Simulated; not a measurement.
## Quick settings and what they miss: CaPb3 (P1, 4 atoms in the cell)

Self-consistent single point.

```
CaPb3
1.0
    4.91752     0.00000     0.00000
    0.00000     4.91752     0.00000
    0.00000     0.00000     4.91752
Ca Pb
1 3
Cartesian
 -0.01537  -0.04375  -0.03253
  0.01014   2.49827   2.43668
  2.45303   0.03502   2.47532
  2.46973   2.42797   0.03805
```

Computed with PBEsol, default PAW files made with PBE (plane waves).

Base settings: basis.ecutwfc = 420 eV; kpoints.mp_grid.grid = 6 6 6; hamiltonian.xc = pbesol; hamiltonian.pseudopotentials = {kind: paw} (the program's default PAW files); scf.occupations.method = methfessel_paxton; scf.occupations.width = 0.1 eV.

Tight run (finer mesh or higher cutoff; not a proven limit): basis.ecutwfc: 420 eV → 590 eV; kpoints.mp_grid.grid: 6 6 6 → 9 9 9; scf.convergence.dr2_threshold: default (1e-07 eV) → 1e-09 eV. It gave Fermi level (on the code's own zero) 10.20 eV; pressure -1.34 GPa; largest force (vector length) 0.147 eV/Å.

Quick runs, as changes from the base:
- A: the base itself
- B: kpoints.mp_grid.grid: 6 6 6 → 4 4 4; scf.occupations.method: methfessel_paxton → gaussian; scf.occupations.width: 0.1 eV → 0.136 eV; kpoints.mp_grid.shift: default → 0.5 0.5 0.5
- C: basis.ecutwfc: 420 eV → 210 eV; kpoints.mp_grid.grid: 6 6 6 → 2 2 2; scf.occupations.method: methfessel_paxton → gaussian; scf.occupations.width: 0.1 eV → 0.136 eV; scf.convergence.dr2_threshold: default (1e-07 eV) → 0.0001 eV
- D: basis.ecutwfc: 420 eV → 210 eV; kpoints.mp_grid.grid: 6 6 6 → 4 4 4; scf.occupations.method: methfessel_paxton → fermi_dirac; scf.occupations.width: 0.1 eV → 0.272 eV
- E: basis.ecutwfc: 420 eV → 335 eV; hamiltonian.xc: pbesol → lda; scf.convergence.dr2_threshold: default (1e-07 eV) → 0.0001 eV [LDA (PW92)]
- F: basis.ecutwfc: 420 eV → 250 eV; kpoints.mp_grid.grid: 6 6 6 → 1 1 1; scf.occupations.width: 0.1 eV → 0.136 eV

Energies are extrapolated to zero smearing width, which holds to low order in the width alone.

Dashes: energy of E, another energy zero.

† marks runs with another functional, U, potentials or spin treatment: their distance from the tight run is not a convergence error alone.

The count of work is k-points × plane waves × bands × iterations; it is no time. 

Pressures in the table are the program's without its Pulay estimate, at a fixed set of plane waves; the tight run's value above holds the estimate.

The starting cell comes from a database of computed structures (which also holds hypothetical and non-ambient phases and stackings), without a prior relaxation at this level. Its atoms were displaced at random from the sites of space group no. 221.

| run | energy less tight (meV/atom) | pressure less tight (GPa) | largest miss in a force vector (eV/Å) | count of work / tight |
|---|---|---|---|---|
| A | 9.4 | -0.10 | 0.026 | 0.14 |
| B | -13.8 | -0.05 | 0.043 | 0.039 |
| C | 3219.0 | -85.52 | 0.311 | 0.0034 |
| D | 2970.2 | -88.99 | 0.131 | 0.022 |
| E† | – | -2.09 | 0.041 | 0.081 |
| F | 1862.8 | -14.58 | 0.613 | 0.00083 |

Among the runs at the tight run's level, the energy misses run from 9.4 to 3219.0 meV/atom.

Keys are those of the program.
